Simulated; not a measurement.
# 1T-NiSeTe monolayer in a perpendicular field, part 2 of 2

Aim: how the 1T-NiSeTe monolayer screens a field along its normal, and what the field does to its bands. A positive field points along +c.

Plane-wave DFT, PBE-D3(BJ), built-in PAW.

So far. Step 2 (Relaxing the slab): The lattice constant a goes from 3.665 to 3.593 Å.

**3. Single point, field 0**

A sawtooth potential applies the field, turning back in the middle of the vacuum. With the dipole correction the typed value is the field outside the slab. The induced dipole is small, so the SCF threshold is tight.

The cell differs from the one that the last finished run ended in (c 35.751 → 20.677 Å).

Input file input.yaml:

```yaml
crystal:
  lattice:
    - [3.592741594, 0.0, 0.0]
    - [-1.796370797, 3.1114054896, 0.0]
    - [0.0, 0.0, 20.6767438246]
  atoms:
    - { symbol: Te, position: [0.6666666667, 0.3333333333, 0.4352716306] }
    - { symbol: Ni, position: [0.0, 0.0, 0.5055585366] }
    - { symbol: Se, position: [0.3333333333, 0.6666666667, 0.5647283694] }
kpoints:
  mp_grid: { grid: [18, 18, 1] }
  band_path:
    path: [[0, 0, 0], [0.5, 0, 0], [0.33333333, 0.33333333, 0], [0, 0, 0]]
    npoints: 16
hamiltonian:
  xc: pbe
  dispersion: d3bj
scf:
  occupations: { method: fermi_dirac, width: 0.02585 }
  convergence: { dr2_threshold: 1.0e-10 }
efield:
  axis: 3
  dipole_correction: true
  ramp_position: 0.97
  ramp_width: 0.06
  amplitude: 0
output:
  dos: { projected: true, e_range: [-6, 5] }
  write_potential: true
  write_density: true
  volumetric_format: npy
  elf: true
```

Started as:

```sh
$ dft run input.yaml --threads 2 --pin off --max-ram 3072MiB --backend cpu --events-out ev --progress --plain --runs-dir out
```

Numbers of over 12 decimals in the logs are rounded to 6 here.

Log:

```text
[...]
Crystal: 3 atoms, lattice volume = 231.134 Å³
Basis set: ecut = 420 eV, 4425 PW (Γ)
Bands: 30, of which v1, the nominal top of the filled ones, is band 25 counted from 1 (24 counted from 0)
Symmetry: 6 space group operations
[...]
k-points: 37 of 324 (time reversal used)
[...]
SCF iter   1: F=—  HF=-18290.162371 eV  |F-HF|=—  |Δ(HF+E_count)|=         —  Δρ=3.50e-3  dr2=2.70e-2  ethr=1.77e-3  p=-0.048 e·Å  D=-3.76e-2 V/Å  ΔV_dip=0.78 eV  dr2_dipole=1.96e-4  V_vac-E_F(+/−)=5.18/4.40 eV  ⟨swp⟩=9.8  Hψ=5793  notcnv=0
efield: sawtooth ramp at fractional position 0.9700 (set: `efield.ramp_position`, or a place that a band, a saddle search or an elastic batch's reference lends), width 0.0600; the density the first Hamiltonian is built on has a dipole p = -0.048 e·Å; the dipole correction subtracts the counter field D = -3.76e-2 V/Å, which shifts the + side's vacuum level by +0.78 eV against the − side's; the planar-averaged density in the ramp window peaks in size at 2.4e-5 e/Å³
[...]
SCF iter   2: F=—  HF=-18290.158101 eV  |F-HF|=—  |Δ(HF+E_count)|=   4.27e-3  Δρ=1.18e-3  dr2=2.20e-3  ethr=5.40e-5  p=-0.049 e·Å  D=-3.84e-2 V/Å  ΔV_dip=0.79 eV  dr2_dipole=4.59e-6  V_vac-E_F(+/−)=5.16/4.36 eV  ⟨swp⟩=3.7  Hψ=2058  notcnv=0  defer=10
[...]
SCF iter  12: F=-18290.159721 eV  HF=-18290.159721 eV  |F-HF|=1.64e-10  |Δ(HF+E_count)|=  1.82e-11  Δρ=3.90e-8  dr2=3.00e-12  ethr=1.00e-12  p=-0.049 e·Å  D=-3.84e-2 V/Å  ΔV_dip=0.79 eV  dr2_dipole=1.33e-15  V_vac-E_F(+/−)=5.16/4.36 eV  ⟨swp⟩=1.9  Hψ=2476  notcnv=0
SCF 1 converged in 12 iterations: F = -18290.159721 eV  dr2 = 3.00e-12
[...]
NSCF: frozen V_eff on 49 k-points
efield: sawtooth ramp at fractional position 0.9700 (kept from the solve that this one continues, or follows in the run), width 0.0600; the density the first Hamiltonian is built on has a dipole p = -0.049 e·Å; the dipole correction subtracts the counter field D = -3.84e-2 V/Å, which shifts the + side's vacuum level by +0.79 eV against the − side's; the planar-averaged density in the ramp window peaks in size at 1.8e-5 e/Å³
WARN: The output density's exchange-correlation potential varies sharply where the density is thin. Do not read a vacuum level from v_tot or v_xc, or from such a field of the output density. On a cell that repeats whose density bears no net charge and no dipole along the vacuum's axis use v_es (v_loc + v_h of the components); under efield.dipole_correction with no amplitude use v_es + v_field, which holds any externa [...]
SCF converged after 12 iterations
Free energy (F): -18290.159721 eV
[...]
Internal energy: -18290.154844 eV  (E = F + TS)
E sigma→0 (E₀):  -18290.157283 eV
Entropy (-TS):   -0.004877 eV (-1.626 meV/atom)
Fermi energy:    -0.303157 eV
Dipole field:    D = -0.038377 V/Å  (p = -0.049020 e·Å, saw-weighted, corrected)
Work function:   Φ+ = 5.1576 eV   Φ− = 4.3641 eV
Levels:          The Fermi level and band energies are counted from a zero that moves with the ramp; work functions are not
[...]
--- Band table (eV; the first three rows and the last of 37) ---
  k-point 0: bands = [... 21 lower, -2.2447, -1.1461, 0.0630, 0.0630, 1.6212, 1.6212, 3.3935, 4.3803, ... 1 higher]
  k-point 1: bands = [... 21 lower, -2.2468, -1.1114, -0.1528, -0.0015, 1.3673, 1.5869, 3.4615, 4.4348, ... 1 higher]
  k-point 2: bands = [... 21 lower, -2.2740, -1.0484, -0.6177, -0.1862, 0.7951, 1.5024, 3.6316, 4.5697, ... 1 higher]
  k-point 36: bands = [... 21 lower, -3.2559, -2.4858, -2.0199, -1.8583, -0.3125, 0.4458, 4.5449, 6.1041, ... 1 higher]
```

Elapsed: 25 s, on 2 threads of Arm Neoverse V1, shared host; peak memory 0.62 GiB.

This step gave:

| Property | Result |
| --- | --- |
| energy at zero smearing | -18290.1573 eV |
| work function, upper face | 5.158 eV |
| work function, lower face | 4.364 eV |
| dipole along the normal | -0.04902 e·Å |
| step between the vacuum levels | 0.7935 eV |

Running mean over a fixed 2.7 Å (it still follows the layers) of the planar mean; the ramp of the sawtooth is left out. Table of electron's electrostatic potential energy less the Fermi level by z:

z (Å), electron's electrostatic potential energy less the Fermi level (eV) and a bar from the least value:
```
      3.0       4.36 ############################
      3.5       4.36 ############################
      4.0       4.36 ############################
      4.5       4.36 ############################
      5.0       4.36 ############################
      5.5       4.34 ############################
      6.0       4.26 ############################
      6.5       3.97 ###########################
      7.0       2.95 ########################
      7.5       1.70 #####################
      8.0       0.70 ##################
      8.5      -1.07 ##############
      9.0      -3.25 ########
      9.5      -5.15 ###
     10.0      -5.80 #
     10.5      -6.36 
     11.0      -6.15 #
     11.5      -4.51 #####
     12.0      -1.98 ###########
     12.5       0.43 ##################
     13.0       2.25 ######################
     13.5       3.79 ##########################
     14.0       4.80 #############################
     14.5       5.07 ##############################
     15.0       5.14 ##############################
     15.5       5.15 ##############################
     16.0       5.16 ##############################
     16.5       5.16 ##############################
     17.0       5.16 ##############################
     17.5       5.16 ##############################
```

The density of states has structure finer than the step of the table below, so its rows give means over 0.25 eV, whole bins alone (the curve runs from -6 to 1.99 eV). Peaks (eV: height): -4.790: 14.7, -3.680: 10.5, -3.570: 13.5, -3.490: 9.79, -2.140: 13.9, -2.090: 19.5, 0.970: 9.38.

The density of states by energy, zero at the Fermi level; means over each step:

```tsv
energy (eV)	density of states (states/eV a cell)
-5.75	1.21
-5.50	1.22
-5.25	0.723
-5.00	2.27
-4.75	6.10
-4.50	2.22
-4.25	1.55
-4.00	1.20
-3.75	5.24
-3.50	6.45
-3.25	1.23
-3.00	3.23
-2.75	3.18
-2.50	4.09
-2.25	5.37
-2.00	7.09
-1.75	4.00
-1.50	3.99
-1.25	2.74
-1.00	1.95
-0.75	1.94
-0.50	1.99
-0.25	0.711
0.00	1.61
0.25	2.14
0.50	2.57
0.75	2.50
1.00	3.83
1.25	1.98
1.50	1.42
1.75	0.695
```

Projected DOS per atom over height of the atomic layer and energy from the Fermi level. Layers: Te Ni Se from below.

Ten even steps from '0' (0.1 states/eV) to '9' (5.3 states/eV), each cell a mean:
```
000
100
211
111
111
001
001
101
011
131
151
190
150
030
010
283
000
101
313
000
000
000
```
Columns: height of the atomic layer (Å) from 9 to 11.7 (not evenly spaced); rows upwards: energy from the Fermi level (eV) from -5.96 to 1.96.

Electronic bands along the path, in eV, zero at the Fermi level:

```tsv
point	band 22	band 23	band 24	band 25	band 26	band 27	band 28	band 29
Γ	-1.94	-0.84	0.37	0.37	1.92	1.92	3.70	4.68
halfway	-2.18	-1.44	-0.79	-0.67	0.24	1.57	4.56	4.89
M	-2.22	-2.02	-1.98	-1.86	0.85	1.40	3.61	5.47
halfway	-2.54	-2.13	-1.85	-1.50	0.33	0.89	4.56	6.58
K	-2.95	-2.18	-1.72	-1.56	-0.01	0.75	4.85	6.41
halfway	-2.15	-1.54	-1.44	-0.53	0.39	0.84	4.88	5.64
Γ	-1.94	-0.84	0.37	0.37	1.92	1.92	3.70	4.68
```

Electrostatic potential energy in the ca plane at fractional y = 0.000, with atoms of Ni within 0.2 Å of it. With pseudopotentials it is smooth inside the atoms' cores, unlike the true potential.

Values in eV, 5 rows by 16 columns, each cell a mean:
```
  4   4   4   4   4   4   3   0 -20 -16   3   4   5   5   5   5
  4   4   4   4   4   4   1  -5  -3  -2   0   4   5   5   5   5
  4   4   4   4   4   4  -1 -11  -1  -2  -3   4   5   5   5   5
  4   4   4   4   4   4   1  -3  -7  -5   1   4   5   5   5   5
  4   4   4   4   4   4   3   0 -23 -18   3   4   5   5   5   5
```
Columns run along c (16.0 Å, from fractional 0.08 to 0.86 of the cell; values clipped at the 3rd and 97th percentile), rows up along a (3.6 Å). Atoms in or near the plane, at fractional coordinates: Ni at (0.51, 0.00).

ELF in the ca plane at fractional y = 0.000, with atoms of Ni within 0.2 Å of it. It is the smooth field of the valence electrons, not physical close to the nuclei.

Ten even steps from '0' (0.00) to '9' (0.70), each cell a mean:
```
00000000000000000012323575322100000000000000
00000000000000001235553332244310000000000000
00000000000000024677776323688753100000000000
00000000000000247998776435899986310000000000
00000000000000258998766435899997410000000000
00000000000000136898776434799875210000000000
00000000000000012456764222466531000000000000
00000000000000000123432353222100000000000000
00000000000000000001223696321100000000000000
```
Columns run along c (16.0 Å, from fractional 0.08 to 0.86 of the cell), rows up along a (3.6 Å). Atoms in or near the plane, at fractional coordinates: Ni at (0.51, 0.00).

Valence density in the ca plane at fractional y = 0.000, with atoms of Ni within 0.2 Å of it. It is the smooth field of the valence electrons, not physical close to the nuclei.

Ten steps, logarithmic in the rise over the least value, from '0' (0 e/Å³) to '9' (37 e/Å³), each cell a mean:
```
00000000000000000025885100000000000000000000
00000000000000000112442100000000000000000000
00000000000000001111111110000000000000000000
00000000000000011111001111000000000000000000
00000000000000011111001111000000000000000000
00000000000000011111111111000000000000000000
00000000000000001111221110000000000000000000
00000000000000000114663100000000000000000000
00000000000000000026995200000000000000000000
```
Columns run along c (16.0 Å, from fractional 0.15 to 0.92 of the cell), rows up along a (3.6 Å). Atoms in or near the plane, at fractional coordinates: Ni at (0.51, 0.00).

The work function of the upper face is 5.16 eV.

**4. Atoms held, field 0.1 V/Å**

Edit input.yaml of step 3 so:

```diff
@@ -25,5 +25,4 @@
   ramp_width: 0.06
-  amplitude: 0
+  amplitude: 0.1
 output:
-  dos: { projected: true, e_range: [-6, 5] }
   write_potential: true
@@ -31,2 +30 @@
   volumetric_format: npy
-  elf: true
```

Log:

```text
[...]
Crystal: 3 atoms, lattice volume = 231.134 Å³
Basis set: ecut = 420 eV, 4425 PW (Γ)
Bands: 30, of which v1, the nominal top of the filled ones, is band 25 counted from 1 (24 counted from 0)
Symmetry: 6 space group operations
[...]
k-points: 37 of 324 (time reversal used)
[...]
k-point 0: bands = [... 21 lower, -2.2621, -1.1503, 0.0537, 0.0537, 1.6088, 1.6088, 3.1874, 4.2191, ... 1 higher]
  k-point 1: bands = [... 21 lower, -2.2636, -1.1166, -0.1619, -0.0109, 1.3551, 1.5746, 3.2483, 4.3046, ... 1 higher]
  k-point 2: bands = [... 21 lower, -2.2892, -1.0581, -0.6247, -0.1958, 0.7833, 1.4903, 3.4082, 4.4969, ... 1 higher]
  k-point 36: bands = [... 21 lower, -3.2630, -2.4961, -2.0324, -1.8681, -0.3231, 0.4341, 4.5203, 6.0593, ... 1 higher]
[key lines of the parts left out:]
SCF converged after 14 iterations
Free energy (F): -18290.156472 eV
Fermi energy:    -0.313661 eV
Dipole field:    D = -0.012491 V/Å  (p = -0.015955 e·Å, saw-weighted, corrected)
```

Run time: 26 s. Hardware: 2 threads; peak memory 0.61 GiB; 52 s of CPU time.

The dipole is -0.0160 e·Å, 0.0331 e·Å from its value without field.

**5. Atoms held, field -0.1 V/Å**

Edit input.yaml of step 4 so:

```diff
@@ -25,3 +25,3 @@
   ramp_width: 0.06
-  amplitude: 0.1
+  amplitude: -0.1
 output:
```

Log:

```text
[...]
Crystal: 3 atoms, lattice volume = 231.134 Å³
Basis set: ecut = 420 eV, 4425 PW (Γ)
Bands: 30, of which v1, the nominal top of the filled ones, is band 25 counted from 1 (24 counted from 0)
Symmetry: 6 space group operations
[...]
k-points: 37 of 324 (time reversal used)
[...]
k-point 0: bands = [... 21 lower, -2.2289, -1.1436, 0.0708, 0.0708, 1.6323, 1.6323, 3.5517, 4.1860, ... 1 higher]
  k-point 1: bands = [... 21 lower, -2.2315, -1.1077, -0.1452, 0.0064, 1.3782, 1.5979, 3.6279, 4.2304, ... 1 higher]
  k-point 2: bands = [... 21 lower, -2.2602, -1.0403, -0.6120, -0.1780, 0.8054, 1.5131, 3.8117, 4.3549, ... 1 higher]
  k-point 36: bands = [... 21 lower, -3.2502, -2.4769, -2.0089, -1.8499, -0.3034, 0.4561, 4.5674, 6.1449, ... 1 higher]
[key lines of the parts left out:]
SCF converged after 14 iterations
Free energy (F): -18290.166275 eV
Fermi energy:    -0.294044 eV
Dipole field:    D = -0.064233 V/Å  (p = -0.082047 e·Å, saw-weighted, corrected)
```

Elapsed: 26 s, on 2 threads; peak memory 0.61 GiB; 51 s of CPU time.

The dipole is -0.0820 e·Å, -0.0330 e·Å from its value without field.

**6. Response, atoms held**

This step: plane-wave DFT, PBE-D3(BJ), built-in PAW; response to a field along the normal, atoms held.

The dipoles give the slope, and the difference of two potentials shows where the field is screened.

Numbers from this step:

```yaml
equivalent_conductor_thickness_p_eps_0ae: 5.349 Å
distance_between_the_outer_atoms: 2.677 Å
```

Dipole of the cell against applied field:

```tsv
applied field (V/Å)	dipole of the cell (e·Å)
-0.1000	-0.0820
0.0000	-0.0490
0.1000	-0.0160
```

Local field over the applied field, running mean. From the potentials at -0.1 and 0.1 V/Å; running mean over 2.5 Å. Table of local field over applied field by z:

```tsv
z (Å)	local field over applied field
4.02	0.998
4.31	0.996
4.74	0.991
5.03	0.986
5.46	0.969
5.74	0.949
6.03	0.917
6.46	0.840
6.75	0.766
7.04	0.676
7.47	0.528
7.75	0.428
8.18	0.284
8.47	0.198
8.76	0.126
9.19	0.0534
9.48	0.0284
9.76	0.0145
10.19	0.00631
10.48	0.00928
10.91	0.0266
11.20	0.0514
11.49	0.0927
11.92	0.191
12.21	0.276
12.49	0.372
12.92	0.523
13.21	0.623
13.64	0.764
13.93	0.841
14.22	0.899
14.65	0.952
14.93	0.971
15.22	0.983
15.65	0.993
15.94	0.996
16.37	0.998
16.66	0.999
```

Electrons, planar mean, per unit field. Table of induced electron density by z:

```tsv
z (Å)	induced electron density (e/Å³ per V/Å)
4.02	9.9e-6
4.31	1.8e-5
4.74	4.1e-5
5.03	7.0e-5
5.46	1.6e-4
5.74	2.6e-4
6.03	4.2e-4
6.46	8.6e-4
6.75	0.00134
7.04	0.00200
7.47	0.00307
7.75	0.00335
8.18	0.00204
8.47	9.0e-4
8.76	6.8e-4
9.19	3.4e-4
9.48	3.4e-4
9.76	1.2e-4
10.19	-1.0e-5
10.48	-2.6e-4
10.91	1.4e-5
11.20	-5.0e-4
11.49	-5.5e-4
11.92	-9.2e-4
12.21	-0.00180
12.49	-0.00308
12.92	-0.00329
13.21	-0.00252
13.64	-0.00138
13.93	-8.6e-4
14.22	-5.2e-4
14.65	-2.4e-4
14.93	-1.4e-4
15.22	-7.9e-5
15.65	-3.3e-5
15.94	-1.8e-5
16.37	-7.3e-6
16.66	-3.9e-6
```

By hand: between -0.1 and 0.1 V/Å the dipole changes by 0.06609 e·Å, a slope of 0.3305 e·Å²/V. A perfect conductor of thickness t has p = ε₀AEt, so t = 180.95 × 0.3305 / 11.178 = 5.35 Å (e/ε₀ = 180.95 V·Å, A in Å²).

The induced dipole is that of a conductor 5.35 Å thick.

**7. What came out**

| Property | Result |
| --- | --- |
| gap without field | none |
| work function, upper face | 5.16 eV |
| step between the vacuum levels | 0.794 eV |
| equivalent conductor thickness, atoms held | 5.35 Å |

The induced dipole equals that of a perfect conductor 5.35 Å thick, while the outer atoms lie 2.68 Å apart. The two faces differ: the vacuum level above lies 0.79 eV higher than the one below. There is no gap over 0.03 eV, with or without the field. The main runs have no spin polarisation; a magnetic state could lie lower and would change these results. Spin-orbit coupling is left out, which matters for the bands of elements this heavy.

[Logs are printed without paths, hosts, clocks, repeated set-up lines and the standing remarks that a program may print on its own settings, such as how far it seeks lower states.]

[Hosts, paths, dates, database ids (printed as entryN), source tags and the programs' standing remarks are cut or masked in the printed files.]

[Maps of the electrostatic potential energy from the program leave out the sawtooth potential of an applied field or a dipole correction, so their vacuum need not be flat; planar profiles and work functions include it.]

[The density of states shown here was stored with 400 of the rows of the run's finer table, so its peaks can read low, often by over a quarter, or be missed, and its means over a window can be off by a tenth or more.]
